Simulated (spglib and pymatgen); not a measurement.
## Gd$_{3}$AlVS$_{7}$ in P6₃

Space group P6₃ (No. 173); a = 9.773 Å, b = 9.773 Å, c = 6.046 Å, α = 90.00°, β = 90.00°, γ = 120.00°

```csv
atom,site,symmetry,x,y,z
Gd,6c,1,0.2308,0.3765,0.2685
Al,2b,3..,0.6667,0.3333,0.3430
V,2a,3..,0.0000,0.0000,0.4443
S,6c,1,0.2287,0.0922,0.1908
S,6c,1,0.5762,0.0924,0.4964
S,2b,3..,0.3333,0.6667,0.4769
```

Problem. Generate every atomic position in the conventional cell.

Solution. 24 atoms, in fractional coordinates:

```
atom       x       y       z
----  ------  ------  ------
Gd    0.1457  0.7692  0.2685
Gd    0.2308  0.3765  0.2685
Gd    0.3765  0.1457  0.7685
Gd    0.6235  0.8543  0.2685
Gd    0.7692  0.6235  0.7685
Gd    0.8543  0.2308  0.7685
Al    0.3333  0.6667  0.8430
Al    0.6667  0.3333  0.3430
V     0.0000  0.0000  0.4443
V     0.0000  0.0000  0.9443
S     0.0922  0.8635  0.6908
S     0.1365  0.2287  0.6908
S     0.2287  0.0922  0.1908
S     0.7713  0.9078  0.6908
S     0.8635  0.7713  0.1908
S     0.9078  0.1365  0.1908
S     0.0924  0.5162  0.9964
S     0.4238  0.9076  0.9964
S     0.4838  0.5762  0.9964
S     0.5162  0.4238  0.4964
S     0.5762  0.0924  0.4964
S     0.9076  0.4838  0.4964
S     0.3333  0.6667  0.4769
S     0.6667  0.3333  0.9769
```

The structure is the DFT-relaxed one (GGA, GGA+U or r2SCAN) of Materials Project entry mp-1192190. (spglib and pymatgen; tolerance 0.01 Å.)
